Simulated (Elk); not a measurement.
# Collinear magnetic orders of CrAuS2 with Elk

A self-consistent run ends on one state, which hangs on the start. Several orders of CrAuS2 are started in Elk and their energies compared.

Calculated with Elk 11.2.3 (patched build); PBE; all-electron APW+lo, Dirac cores, scalar-relativistic bands.

Report form: the programs' logs are mostly left out.

### Step 1. Set-up

The structure is trigonal, space group R3m (No. 160). Conventional cell: a = 3.482 Å, b = 3.482 Å, c = 21.463 Å, α = 90.00°, β = 90.00°, γ = 120.00°. Nearest to Cr lie 6 S at 2.37 to 2.38 Å. Nearest to S lie 1 Au at 2.31 Å and 3 Cr at 2.38 Å. S has 1 Au at 2.31 Å and 3 Cr at 2.37 Å nearest. Au has 2 S at 2.31 Å nearest. Farther neighbours and most contacts between anions are not listed.

### Step 2. Order 1, typed as ferro +

The parallel start comes first: it fits the smallest cell, keeps the most symmetry and shows whether parallel moments form.

Moments are seeded by fields in the spheres (the last three columns under atoms), set against the wanted direction and reduced each loop.

The input, elk.in:

```
tasks
  0

xctype
  20

rgkmax
  7.0

nempty
  8

swidth
  0.001

reducebf
  0.6

epsengy
  1e-05

maxscl
  100

lmaxi
  2

spinpol
  .true.

sppath
  './'

avec
  3.29029664189 1.89965365191 13.51973060422
  -3.29029664189 1.89965365191 13.51973060422
  0.00000000000 -3.79930730382 13.51973060422

atoms
  3
  'Cr.in'
  1
  0.3332666667 0.3332666667 0.3332666667   0.000000 0.000000 -0.225000
  'S.in'
  2
  0.9403000000 0.9403000000 0.9403000000   0.000000 0.000000 0.000000
  0.7253000000 0.7253000000 0.7253000000   0.000000 0.000000 0.000000
  'Au.in'
  1
  0.8327000000 0.8327000000 0.8327000000   0.000000 0.000000 0.000000

ngridk
  6 6 6
```

The run is started by

```
$ OMP_NUM_THREADS=4 elk
```

Elapsed: 4.1 min, on 4 threads of Arm Neoverse V1, shared host; peak memory 0.57 GiB; 16 min of CPU time.

Spin moment in the muffin-tin sphere by atom:

```
atom  spin moment in the muffin-tin sphere (μB)
 Cr1                                       2.81
  S2                                      -0.03
  S3                                      -0.03
 Au4                                       0.02
```

Read from the output:

```yaml
density_of_states_at_the_fermi_level: 0.002925 states/eV/cell
moment_between_the_spheres: 0.2312 μB
magnetization: 3.000 μB
final_state: ferromagnetic
```

After 22 cycles the largest moment stands at 2.81 μB.

### Step 3. Order 2, typed as antiferro q=(0,0,1/2) +-

Another pattern of signs weighs the neighbour shells otherwise.

The cell is doubled to 8 atoms to hold this order. Its mesh is chosen so that both cells sample the same points.

The input, elk.in:

```
tasks
  0

xctype
  20

rgkmax
  7.0

nempty
  8

swidth
  0.001

reducebf
  0.6

epsengy
  1e-05

maxscl
  100

lmaxi
  2

spinpol
  .true.

sppath
  './'

avec
  3.29029664189 1.89965365191 13.51973060422
  -3.29029664189 1.89965365191 13.51973060422
  0.00000000000 -7.59861460764 27.03946120844

atoms
  3
  'Cr.in'
  2
  0.3332666667 0.3332666667 0.1666333334   0.000000 0.000000 -0.225000
  0.3332666667 0.3332666667 0.6666333334   0.000000 0.000000 0.225000
  'S.in'
  4
  0.9403000000 0.9403000000 0.4701500000   0.000000 0.000000 0.000000
  0.9403000000 0.9403000000 0.9701500000   0.000000 0.000000 0.000000
  0.7253000000 0.7253000000 0.3626500000   0.000000 0.000000 0.000000
  0.7253000000 0.7253000000 0.8626500000   0.000000 0.000000 0.000000
  'Au.in'
  2
  0.8327000000 0.8327000000 0.4163500000   0.000000 0.000000 0.000000
  0.8327000000 0.8327000000 0.9163500000   0.000000 0.000000 0.000000

ngridk
  6 6 3
```

The run is started by

```
$ OMP_NUM_THREADS=4 elk
```

It took 23 min on 4 threads; peak memory 0.86 GiB.

Spin moment in the muffin-tin sphere by atom:

```
atom  spin moment in the muffin-tin sphere (μB)
 Cr1                                       2.68
 Cr2                                      -2.68
  S3                                       0.01
  S4                                      -0.01
  S5                                      -0.01
  S6                                       0.01
 Au7                                       0.00
 Au8                                       0.00
```

This step gave:

```
density of states at the Fermi level : 8.70e-6 states/eV/cell
moment between the spheres           : 0 μB
magnetization                        : 0 μB
final state                          : antiferromagnetic
```

It lies 16.9 meV a seeded atom under the first start, and its largest moment is 2.68 μB against 2.81 μB.

### Step 4. Run 3 (no spin polarisation)

This run holds no moments, which gives a state to set the others against.

The input, elk.in:

```
tasks
  0

xctype
  20

rgkmax
  7.0

nempty
  8

swidth
  0.001

epsengy
  1e-05

maxscl
  100

lmaxi
  2

sppath
  './'

avec
  3.29029664189 1.89965365191 13.51973060422
  -3.29029664189 1.89965365191 13.51973060422
  0.00000000000 -3.79930730382 13.51973060422

atoms
  3
  'Cr.in'
  1
  0.3332666667 0.3332666667 0.3332666667   0.000000 0.000000 0.000000
  'S.in'
  2
  0.9403000000 0.9403000000 0.9403000000   0.000000 0.000000 0.000000
  0.7253000000 0.7253000000 0.7253000000   0.000000 0.000000 0.000000
  'Au.in'
  1
  0.8327000000 0.8327000000 0.8327000000   0.000000 0.000000 0.000000

ngridk
  6 6 6
```

The run is started by

```
$ OMP_NUM_THREADS=4 elk
```

Run time: 50 s. Hardware: 4 threads; peak memory 0.19 GiB.

Read from the output:

| Quantity | Value |
| --- | --- |
| density of states at the Fermi level | 8.957 states/eV/cell |
| final state | non-magnetic (no spin polarisation) |

It lies 1055 meV a seeded atom over the first start.

### Step 5. Another try

A slip in the input shows what the program catches and what it lets pass.

elk.in, as its differences from that of step 2:

```diff
@@ -4,3 +4,3 @@
 xctype
-  20
+  77
 
@@ -22,3 +22,3 @@
 maxscl
-  100
+  75
```

The run is started by

```
$ OMP_NUM_THREADS=4 elk
```

Wall time 0.01 s (4 threads); peak memory 0.09 GiB.

The run ended with an error.

The program's message: “Error(getxcdata): xctype not defined : 77”

The fault put into the input: an unknown functional.

The functional must be one that the program lists.

### Step 6. Ranking

These are free energies at a smearing of 0.0272 eV, so its entropy term is in the differences. They are divided by the number of seeded atoms, so that cells of unlike size compare. Wavevectors q in the names are fractions of the reciprocal vectors of the first run's cell.

Orders:

```
                   start        final state  typed order kept  energy over the lowest (meV a seeded atom)  largest sphere moment (μB)  net moment (μB a primitive cell)  DOS at the Fermi level (states/eV a primitive cell)  mesh matched  CPU time (s)
                 ferro +      ferromagnetic               yes                                       16.89                        2.81                                 3                                             0.002925           yes           938
antiferro q=(0,0,1/2) +-  antiferromagnetic               yes                                           0                       2.683                                 0                                                    0           yes          5306
    no spin polarisation       non-magnetic                 -                                        1071                           0                                 0                                                8.957           yes         177.4
```

### Step 7. Outcome

| Item | Value |
| --- | --- |
| lowest state found | antiferromagnetic (typed antiferro q=(0,0,1/2) +-) |
| largest site moment | 2.68 μB |
| next state | ferromagnetic, 16.9 meV a seeded atom higher |
| energy gained by spin polarisation | 1071 meV a seeded atom |

In words: The lowest state found is antiferromagnetic, reached from the start antiferro q=(0,0,1/2) +-, with moments up to 2.68 μB. The next state costs 17 meV a seeded atom. Forming the largest moments gains far more than ordering them, so they should outlast the ordering temperature. Only 3 starts are shown; other collinear patterns, canted and longer-period orders are not. With a GGA and lmaxo under 10 this build's totals carry angular errors that reach some ten meV an atom in oxides, so smaller differences are in doubt.

[Logs and program files are shortened in this print: banners, set-up blocks, solver, clock and traceback lines can be left out without a mark of their own.]

[Logs are printed without paths, hosts, clocks, repeated set-up lines and the standing remarks that a program may print on its own settings, such as how far it seeks lower states.]

[Hosts, paths, dates, database ids (printed as entryN), source tags and the programs' standing remarks are cut or masked in the printed files.]

[Where a cell is said to come from a database of computed structures, the database is the Materials Project.]
